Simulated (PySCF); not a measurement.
Gas-phase reaction: 3 SO3 + 3 CO2 → 3 COS + 4 O3

Computed with PySCF and rigid-rotor harmonic-oscillator thermochemistry at 1 bar. Table values come from the NASA 1993 polynomials. After a fit of one offset per element over all species, the range-separated, M06-2X, PBE0/def2-QZVP and CCSD(T)/def2-TZVPP enthalpies, where run, lie to one side of the table for O3 (+19 kJ/mol): a fault of the table's entry, another state or a shared error of the levels is possible; this was not checked at source. † marks an energy on the PBE0/def2-TZVP geometry and frequencies; other levels use their own. 6-31G* has spherical d functions here. All species are closed-shell singlets. Strong static correlation: O3.

Levels: a) r2SCAN/def2-TZVP†; b) PBE0/def2-QZVP†; c) ωB97M-V/def2-TZVP†; d) HF/6-31G*; e) PBE0/def2-SVP†.

**Question.** Order the levels by the distance of their ΔH°(298 K) from the table for this reaction, closest first.

**Answer.** a (-15 kJ), b (+49 kJ), c (+80 kJ), d (+139 kJ), e (-447 kJ)

The table gives 2520 kJ. The order holds for this reaction alone, and for the 1993 entries, some of which have been revised since.
